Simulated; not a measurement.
DFT, PBE, plane waves, the program's default PAW files: Sb, atoms displaced (from the phase in space group 166, mp-104), 2 atoms. Basis and mesh were picked for this test and aren't claimed converged.

```json
{
  "cell": "4.58, 4.58, 4.58 Å; 56.7, 56.7, 56.7°",
  "distance_to_the_nearest_atom": "2.92 to 2.92 Å",
  "task": "single point",
  "k mesh": "6×6×6",
  "hamiltonian.xc": "pbe",
  "kind_of_files": "paw",
  "scf.occupations.method": "fermi_dirac",
  "scf.occupations.width": "0.05 eV",
  "output.forces": "true",
  "binding of workers (--pin)": "off",
  "k-point pools (--kpoint-pools)": "1",
  "memory maximum (--max-ram)": "8GiB",
  "accuracy": "medium (default)",
  "basis.precision": "auto (default)",
  "basis.xc_grid": "2 (default)",
  "scf.eigensolver.kind": "auto (default)",
  "scf.mixing.algorithm": "auto (default)",
  "scf.mixing.preconditioner": "auto (default)",
  "scf.convergence.dr2_threshold": "1e-07 (default)",
  "scf.lower_state_search": "light (default)",
  "k-points after symmetry": "112",
  "bands_at_the_start": "19",
  "electrons": "30",
  "plane waves at Γ": "1231",
  "cutoff (eV)": "420",
  "FFT grid": "32×32×32",
  "symmetry_operations": "2"
}
```

One run each. The counts of a restarted run leave out the earlier run.

All on 4 threads. Base settings, kept where nothing else is said: earlier_run = none (default) (scf.initial_density.chi_scale, scf.initial_density.normalization, checkpoint.read, checkpoint.density_extrapolation, kpoints.initial_grid not set). The settings tried:
- checkpoint.read = first.ck, earlier_run = first_atom_moved_ang=0 orbitals_saved=true scf.convergence.dr2_threshold=0.001
- checkpoint.read = first.ck, earlier_run = first_atom_moved_ang=0.03 orbitals_saved=true, checkpoint.density_extrapolation = none
- checkpoint.read = first.ck, earlier_run = first_atom_moved_ang=0 orbitals_saved=false hamiltonian.xc=lda
- checkpoint.read = first.ck, earlier_run = first_atom_moved_ang=0.1 orbitals_saved=false, checkpoint.density_extrapolation = follow_atoms
- checkpoint.read = first.ck, earlier_run = first_atom_moved_ang=0.1 orbitals_saved=false, checkpoint.density_extrapolation = none
- the base settings
- checkpoint.read = first.ck, earlier_run = first_atom_moved_ang=0 orbitals_saved=false scf.convergence.dr2_threshold=0.001
- scf.initial_density.chi_scale = 0.1
- checkpoint.read = first.ck, earlier_run = first_atom_moved_ang=0 orbitals_saved=false kpoints.mp_grid.grid=3×3×3
- checkpoint.read = first.ck, earlier_run = first_atom_moved_ang=0.3 orbitals_saved=false
- checkpoint.read = first.ck, earlier_run = first_atom_moved_ang=0.1 orbitals_saved=false
- checkpoint.read = first.ck, earlier_run = first_atom_moved_ang=0.03 orbitals_saved=false
- kpoints.initial_grid = auto
- scf.initial_density.chi_scale = 0, scf.initial_density.normalization = cell

**Question.** Name the extremes by SCF iterations (all cycles of the run, searches included): fewest, most, and any that don't converge.

**Answer.** Fewest SCF iterations (all cycles of the run, searches included), with those close behind: checkpoint.read = first.ck, earlier_run = first_atom_moved_ang=0 orbitals_saved=false scf.convergence.dr2_threshold=0.001 (2); checkpoint.read = first.ck, earlier_run = first_atom_moved_ang=0 orbitals_saved=true scf.convergence.dr2_threshold=0.001 (2); checkpoint.read = first.ck, earlier_run = first_atom_moved_ang=0.03 orbitals_saved=false (5). Most among those that reach the base run's result: kpoints.initial_grid = auto (12); checkpoint.read = first.ck, earlier_run = first_atom_moved_ang=0.1 orbitals_saved=false, checkpoint.density_extrapolation = none (9). All converged.

| setting | SCF iterations (all cycles of the run, searches included) | applications of H to a band | end |
|---|---|---|---|
| checkpoint.read = first.ck, earlier_run = first_atom_moved_ang=0 orbitals_saved=false scf.convergence.dr2_threshold=0.001 | 2 | 27266 | converged |
| checkpoint.read = first.ck, earlier_run = first_atom_moved_ang=0 orbitals_saved=true scf.convergence.dr2_threshold=0.001 | 2 | 20465 | converged |
| checkpoint.read = first.ck, earlier_run = first_atom_moved_ang=0.03 orbitals_saved=false | 5 | 31640 | converged |
| checkpoint.read = first.ck, earlier_run = first_atom_moved_ang=0.1 orbitals_saved=false | 6 | 35640 | converged |
| checkpoint.read = first.ck, earlier_run = first_atom_moved_ang=0.1 orbitals_saved=false, checkpoint.density_extrapolation = follow_atoms | 6 | 35640 | converged |
| checkpoint.read = first.ck, earlier_run = first_atom_moved_ang=0 orbitals_saved=false hamiltonian.xc=lda | 6 | 36157 | converged |
| checkpoint.read = first.ck, earlier_run = first_atom_moved_ang=0 orbitals_saved=false kpoints.mp_grid.grid=3×3×3 | 6 | 34688 | converged |
| the base settings | 7 | 37437 | converged |
| scf.initial_density.chi_scale = 0.1 | 7 | 36347 | converged |
| scf.initial_density.chi_scale = 0, scf.initial_density.normalization = cell | 7 | 36347 | converged |
| checkpoint.read = first.ck, earlier_run = first_atom_moved_ang=0.3 orbitals_saved=false | 7 | 38621 | converged |
| checkpoint.read = first.ck, earlier_run = first_atom_moved_ang=0.03 orbitals_saved=true, checkpoint.density_extrapolation = none | 8 | 42820 | converged |
| checkpoint.read = first.ck, earlier_run = first_atom_moved_ang=0.1 orbitals_saved=false, checkpoint.density_extrapolation = none | 9 | 55458 | converged |
| kpoints.initial_grid = auto | 12 | 39021 | converged |

Keys are those of the program.
